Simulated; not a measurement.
# VOBr2 (P-1): how robust is the cRPA U?

Wanted: the sensitivity and cost of U and J for VOBr2 (P-1).

Method: constrained RPA on LDA, plane waves, PAW.

**1. The starting structure**

It takes space group P-1 (No. 2, triclinic). The conventional cell has a = 3.604 Å, b = 3.667 Å, c = 7.033 Å, α = 75.12°, β = 75.70°, γ = 89.98°. Nearest to V lie 2 O at 1.80 Å and 4 Br at 2.55 Å. Nearest to Br lie 2 V at 2.55 Å. O has 2 V at 1.80 Å nearest. Farther neighbours and most contacts between anions are not listed.

The cell and positions are those that the Materials Project relaxed with its own functionals (PBE, PBE+U or r2SCAN), kept fixed. The program's search for lower electronic states was switched off, so nothing shows that the state found is the lowest. The default PAW set here is soft_2. Its files were made with PBE.

**2. Base: V d, bands v1 to c4, 6×6×4 mesh, medium accuracy**

Constrained RPA screens the interaction with every transition except those inside the target bands, which a later many-body model would treat itself.

Input file input.yaml:

```yaml
crystal:
  lattice:
    - [3.60393272, 0.0, 0.0]
    - [0.00097096, 3.66722019, 0.0]
    - [1.73736492, 1.80533924, 6.57120626]
  atoms:
    - { symbol: V, position: [0.0, 0.0, 0.0] }
    - { symbol: Br, position: [0.86997742, 0.36731617, 0.26932662] }
    - { symbol: Br, position: [0.13002258, 0.63268383, 0.73067338] }
    - { symbol: O, position: [0.5, 0.0, 0.0] }
kpoints:
  mp_grid: { grid: [6, 6, 4] }
hamiltonian:
  xc: lda
scf:
  occupations: { method: gaussian, width: 0.08 }
  n_extra_bands: 19
  max_iter: 150
  lower_state_search: "off"
output:
  crpa:
    kmesh: [6, 6, 4]
    target_bands: [v1, c4]
    projections: [{ species: V, l: d, shell: 3 }]
  local_orbitals:
    kmesh: [6, 6, 4]
    orbitals: [{ species: V, l: d, shell: 3 }]
    window: { bands: [v1, c4] }
    seedname: lo
```

The run is started by

```sh
$ dft run input.yaml --threads 4 --pin off --max-ram 9216MiB --backend cpu --events-out ev --progress --plain --runs-dir out
```

Numbers of over 12 decimals in the logs are rounded to 6 here.

What it wrote:

```text
scf.n_extra_bands = 19 over 17 filled bands (N_el = 33.0): the run solves 36 bands
Engine: dft, x86_64-unknown-linux-gnu
Pseudopotentials: kind: paw
Pseudopotential: V, paw, valence charge 13, recommended cutoff 420 eV (normal), V.paw
Pseudopotential: Br, paw, valence charge 7, recommended cutoff 420 eV (normal), Br.paw
Pseudopotential: O, paw, valence charge 6, recommended cutoff 420 eV (normal), O.paw
Functional definition: SPW92
  exchange = slater_x
  correlation = pw_c
Crystal: 4 atoms, lattice volume = 86.848 Å³
Basis set: ecut = 420 eV, 1687 PW (Γ)
Bands: 36, of which v1, the nominal top of the filled ones, is band 17 counted from 1 (16 counted from 0)
Symmetry: 2 space group operations
Space group: P-1 (ITA 2), of the structure as read, at distance tolerance 4.4e-5 Å
k-points: 76 of 144
Non-local potential: V, projectors of the file, l = 0: 3, l = 1: 2, l = 2: 3, l = 3: 1
Non-local potential: Br, projectors of the file, l = 0: 2, l = 1: 2, l = 2: 2
Non-local potential: O, projectors of the file, l = 0: 2, l = 1: 2, l = 2: 1
PAW form: soft (Blöchl's): semilocal exchange-correlation on the pseudo side does not see the compensation charge
PAW frozen core: V, regenerated for the run's functional, and the local potential with it (the file was generated under x = pbe(κ = 0.804, μ = 0.219515), c = pbe(β = 0.066725))
PAW frozen core: Br, regenerated for the run's functional, and the local potential with it (the file was generated under x = pbe(κ = 0.804, μ = 0.219515), c = pbe(β = 0.066725))
PAW frozen core: O, regenerated for the run's functional, and the local potential with it (the file was generated under x = pbe(κ = 0.804, μ = 0.219515), c = pbe(β = 0.066725))
PAW one-centre angular grid: V, 590 points (default); XC on 64 Gauss nodes
PAW one-centre angular grid: Br, 110 points (default); XC on 64 Gauss nodes
PAW one-centre angular grid: O, 110 points (default); XC on 64 Gauss nodes
Initial density: superposition of atomic densities (neutral atoms: chi_scale 0, normalization atom), corrected by the library's trained network
Initial wavefunctions: pseudopotential atomic-orbital guess
Functional: x = slater, c = lda
SCF iter   1: F=—  HF=-8806.146182 eV  |F-HF|=—  |Δ(HF+E_count)|=         —  Δρ=1.45e-2  dr2=1.33e-1  ethr=1.77e-3  ⟨swp⟩=5.8  Hψ=13217  notcnv=0  defer=466
preconditioner: auto → LDOS  [metal: Δε(μ)=0.005 eV  Ē_g=15.781 eV  σ=0.080 eV  W_gap=0.03  n_scr=20 (ndim 8)  ℏωp=19.9 eV  f_vac=0.063  D(μ)=4.25/eV (n_scr^D=42)  β→1.0]
SCF iter   2: F=—  HF=-8806.251904 eV  |F-HF|=—  |Δ(HF+E_count)|=   1.06e-1  Δρ=3.12e-2  dr2=7.20e-1  ethr=4.04e-4  ⟨swp⟩=2.0  Hψ=4697  notcnv=0  defer=1062  recentre
[...]
cRPA screening: q 17/144 (q-point 11)
cRPA screening: q 19/144 (q-point 12)
[...]
cRPA screening: q 25/144
[...]
cRPA screening: q 139/144 (q-point 84)
cRPA screening: q 141/144 (q-point 85)
cRPA screening: q 142/144 (q-point 86)
cRPA screening: q 144/144 (q-point 87)
SCF converged after 9 iterations
Free energy (F): -8806.119632 eV
Harris-Foulkes:  -8806.119632 eV  (|F-HF|=1.59e-9)
Internal energy: -8806.103685 eV  (E = F + TS)
E sigma→0 (E₀):  -8806.111658 eV
Entropy (-TS):   -0.015947 eV (-3.987 meV/atom)
Fermi energy:    5.064763 eV
--- Per-component energies (eV) ---
  E_band       = -356.509590
  E_kinetic    = 772.239487
  E_local      = -3229.990553  (includes V_loc(G=0)·N_el)
  E_nonlocal   = 149.373016
  E_hartree    = 1335.826581
  E_xc         = -721.516536
  E_vxc        = -464.273768  (∫ρ·V_xc dr)
  E_paw        = -5527.633679  (= ΣΔE_a)
  E_vpaw       = -255.510569  (= ΣTr[D̂ρ^β])
  E_aug_tail   = 0.002697  (compensation charges beyond the density's cutoff)
  E_ewald      = -1585.260792
  E_core_change = 0.856094  (= ΣΔE_core)
  E_smearing   = -0.015947  (= −TS)
  E_closure    = 0.000000  (closes the sum)
  Σ components = -8806.119632   (vs F -8806.119632, Δ=0.00e0)
--- Band table (eV; the first three rows and the last of 76) ---
  k-point 0: bands = [... 13 lower, 3.5349, 3.5790, 4.0370, 4.5547, 4.7766, 5.5126, 6.5931, 6.8066, ... 15 higher]
  k-point 1: bands = [... 13 lower, 3.1446, 3.4824, 3.9261, 4.5835, 4.7767, 5.5718, 6.7180, 7.0925, ... 15 higher]
  k-point 2: bands = [... 13 lower, 3.2388, 3.3887, 3.7981, 4.5849, 4.7767, 5.6268, 6.8406, 7.3043, ... 15 higher]
  k-point 75: bands = [... 13 lower, 1.9243, 2.0917, 2.9002, 5.2505, 6.8294, 7.1369, 7.2437, 8.6646, ... 15 higher]
WARN: <dir> 100 periodic images of 100 elements of H(R) lie 4.88e-4 to 1.95e-3 Å beyond their element's nearest image, near the 9.77e-4 Å window within which an element is shared among its images; whether they share it moves the interpolated H(k) by 2.4e-2 eV (Frobenius norm, root mean square over the Brillouin zone); at the model's own mesh points H(k) does not change
--- cRPA (band scheme, projected local orbitals): target bands 17..21 (1-based), 5 Wannier function(s), 6×6×4 mesh, 42 bands' worth read of 47 solved, ecut_chi 136.0 eV, v(q+G=0) probe_charge, pair densities all_electron ---
  χ-basis size per q: N_G = 298..321
  window electrons = 1.0000, filled by tetrahedron_uncorrected; constrained ε̄⁻¹(q = 0, 0) head = 0.155659; min gauge Gram eig = 0.4113
  Kanamori averages over each shell's own Wannier functions (sites counted from 0, functions from 1):
    Site 0, 3D, 5 of 5 d orbitals (Wannier functions 1, 2, 3, 4, 5; wannier90's mr 1, 2, 3, 4, 5):
      screened: U = 2.3848 eV, U' = 1.6894 eV, J = 0.3261 eV
      screened d-shell averages: U_bar = F0 = 1.8285 eV, J_bar = 0.4651 eV
      screened, to within: U = 4.2e-3 eV, U' = 4.2e-3 eV, J = 4.4e-4 eV
      screened d-shell averages, to within: U_bar = 3.4e-3 eV, J_bar = 6.4e-4 eV
      bare: V = 14.3881 eV, V' = 13.3662 eV, J = 0.4610 eV
      bare d-shell averages: V_bar = F0 = 13.5705 eV, J_bar = 0.6654 eV
  Hermiticity witness max|P − P†| over intra, direct and exchange elements: 7.11e-15 eV (screened), 5.29e-23 eV (bare)
  Reality witness max|Im| over intra, direct and exchange elements: 3.16e-19 eV (screened), 1.04e-18 eV (bare)
```

It took 18 min on 4 threads of Intel Xeon 6975P-C (Granite Rapids), shared host; peak memory 0.84 GiB.

Numbers from this step:

* U: 2.385 eV
* U prime (inter-orbital): 1.689 eV
* J: 0.3261 eV
* bare V: 14.39 eV
* bare J: 0.4610 eV
* stated bound on U: 0.004195 eV
* U over bare V: 0.1657
* electrons in the window: 1.000
* head of the constrained inverse dielectric matrix: 0.1557
* least eigenvalue of the projection's overlap: 0.4113
* target functions: 5
* bands in the sums: 42
* r.m.s. miss of the model bands: 0.008232 eV
* width of the target bands: 4.519 eV
* weight of the projected orbitals in the window: 0.7209

On the V d shell, screening brings the on-site interaction from 14.4 eV down to U = 2.38 eV.

**3. Changed: 2×2×2 mesh**

Edit input.yaml of step 2 so:

```diff
@@ -21,9 +21,4 @@
   crpa:
-    kmesh: [6, 6, 4]
+    kmesh: [2, 2, 2]
     target_bands: [v1, c4]
     projections: [{ species: V, l: d, shell: 3 }]
-  local_orbitals:
-    kmesh: [6, 6, 4]
-    orbitals: [{ species: V, l: d, shell: 3 }]
-    window: { bands: [v1, c4] }
-    seedname: lo
```

What it wrote:

```text
[...]
Crystal: 4 atoms, lattice volume = 86.848 Å³
Basis set: ecut = 420 eV, 1687 PW (Γ)
Bands: 36, of which v1, the nominal top of the filled ones, is band 17 counted from 1 (16 counted from 0)
[... 1 set-up line left out ...]
[...]
k-points: 76 of 144
[...]
SCF iter   1: F=—  HF=-8806.146182 eV  |F-HF|=—  |Δ(HF+E_count)|=         —  Δρ=1.45e-2  dr2=1.33e-1  ethr=1.77e-3  ⟨swp⟩=5.8  Hψ=13217  notcnv=0  defer=466
[...]
SCF iter   9: F=-8806.119632 eV  HF=-8806.119632 eV  |F-HF|=1.59e-9  |Δ(HF+E_count)|=   2.29e-8  Δρ=2.12e-6  dr2=4.03e-9  ethr=3.03e-10  ⟨swp⟩=9.5  Hψ=13375  notcnv=0
SCF 1 converged in 9 iterations: F = -8806.119632 eV  dr2 = 4.03e-9
[...]
NSCF: frozen V_eff on 8 k-points
cRPA screening: q 1/8
cRPA screening: q 2/8
cRPA screening: q 3/8
cRPA screening: q 4/8
cRPA screening: q 5/8
cRPA screening: q 6/8
cRPA screening: q 7/8
cRPA screening: q 8/8
SCF converged after 9 iterations
Free energy (F): -8806.119632 eV
[...]
Internal energy: -8806.103685 eV  (E = F + TS)
E sigma→0 (E₀):  -8806.111658 eV
Entropy (-TS):   -0.015947 eV (-3.987 meV/atom)
Fermi energy:    5.064763 eV
[...]
--- Band table (eV; the first three rows and the last of 76) ---
  k-point 0: bands = [... 13 lower, 3.5349, 3.5790, 4.0370, 4.5547, 4.7766, 5.5126, 6.5931, 6.8066, ... 15 higher]
  k-point 1: bands = [... 13 lower, 3.1446, 3.4824, 3.9261, 4.5835, 4.7767, 5.5718, 6.7180, 7.0925, ... 15 higher]
  k-point 2: bands = [... 13 lower, 3.2388, 3.3887, 3.7981, 4.5849, 4.7767, 5.6268, 6.8406, 7.3043, ... 15 higher]
  k-point 75: bands = [... 13 lower, 1.9243, 2.0917, 2.9002, 5.2505, 6.8294, 7.1369, 7.2437, 8.6646, ... 15 higher]
[...]
χ-basis size per q: N_G = 300..321
[...]
screened: U = 2.4414 eV, U' = 1.7111 eV, J = 0.3377 eV
      screened d-shell averages: U_bar = F0 = 1.8572 eV, J_bar = 0.4838 eV
      screened, to within: U = 5.6e-3 eV, U' = 5.6e-3 eV, J = 4.8e-4 eV
      screened d-shell averages, to within: U_bar = 4.7e-3 eV, J_bar = 6.9e-4 eV
      bare: V = 14.8633 eV, V' = 13.8069 eV, J = 0.4706 eV
      bare d-shell averages: V_bar = F0 = 14.0181 eV, J_bar = 0.6819 eV
[...]
```

It took 10 s on 4 threads; peak memory 0.6 GiB; 37 s of CPU time.

This step gave:

```
U                                                 : 2.441 eV
U prime (inter-orbital)                           : 1.711 eV
J                                                 : 0.3377 eV
bare V                                            : 14.86 eV
bare J                                            : 0.4706 eV
stated bound on U                                 : 0.005560 eV
U over bare V                                     : 0.1643
electrons in the window                           : 1.0000
head of the constrained inverse dielectric matrix : 0.1045
least eigenvalue of the projection's overlap      : 0.4240
target functions                                  : 5
bands in the sums                                 : 42
width of the target bands                         : 4.519 eV
weight of the projected orbitals in the window    : 0.7209
```

On the V d shell, screening brings the on-site interaction from 14.9 eV down to U = 2.44 eV.

**4. Changed: sums over states on smooth products**

Edit input.yaml of step 3 so:

```diff
@@ -21,4 +21,8 @@
   crpa:
-    kmesh: [2, 2, 2]
+    kmesh: [6, 6, 4]
     target_bands: [v1, c4]
     projections: [{ species: V, l: d, shell: 3 }]
+    accuracy: sum_over_states
+    pair_densities: pseudo
+    n_empty_bands: 34
+    ecut_chi: 136
```

What it wrote:

```text
[...]
Crystal: 4 atoms, lattice volume = 86.848 Å³
Basis set: ecut = 420 eV, 1687 PW (Γ)
Bands: 36, of which v1, the nominal top of the filled ones, is band 17 counted from 1 (16 counted from 0)
[... 1 set-up line left out ...]
[...]
k-points: 76 of 144
[...]
χ-basis size per q: N_G = 298..321
[...]
U and J over all bands: no bound (output.crpa.accuracy: sum_over_states); those below are of the sums over the bands read on the sphere of ecut_chi alone
[...]
screened: U = 2.5734 eV, U' = 1.7231 eV, J = 0.4085 eV
      screened d-shell averages: U_bar = F0 = 1.8931 eV, J_bar = 0.5785 eV
      bare: V = 14.3881 eV, V' = 13.3662 eV, J = 0.4610 eV
      bare d-shell averages: V_bar = F0 = 13.5705 eV, J_bar = 0.6654 eV
[...]
[key lines of the parts left out:]
SCF converged after 9 iterations
Free energy (F): -8806.119632 eV
Fermi energy:    5.064763 eV
```

Wall time 63 s (4 threads); peak memory 0.65 GiB.

This variant gives U = 2.57 eV against 2.38 eV. It is a finite sum over empty states with no bound on its error and stays out of the table below.

**5. Side by side**

Times are wall times on 4 threads of Intel Xeon 6975P-C (Granite Rapids), shared host, good to a factor of about two.

```tsv
run	bare V (eV)	U (eV)	J (eV)	bound on U (eV)	width (eV)	time
target window	14.39	2.385	0.326	0.0042	4.52	18 min
2×2×2 mesh	14.86	2.441	0.338	0.0056	4.52	10 s
```

**6. Results**

```yaml
target_window: U 2.38 eV, J 0.33 eV
2x2x2_mesh: U 2.44 eV, J 0.34 eV
```

What this shows: 2×2×2 mesh moves U by +0.06 eV at 0.0096 times the time. The printed bound covers the solver alone, not the mesh, and no denser mesh than the base was run. The parent state is non-magnetic and the interaction static (zero frequency); U depends on the window and the orbitals, so it belongs to this model alone.

[Paths, hosts, dates, memory and timing lines, banners, echoed tables and standing remarks are left out of the program output.]

[Logs are printed without paths, hosts, clocks, repeated set-up lines and the standing remarks that a program may print on its own settings, such as how far it seeks lower states.]

[Runs of the session that timed out or met a known fault of the program may be left out.]

[Hosts, paths, dates, database ids (printed as entryN), source tags and the programs' standing remarks are cut or masked in the printed files.]
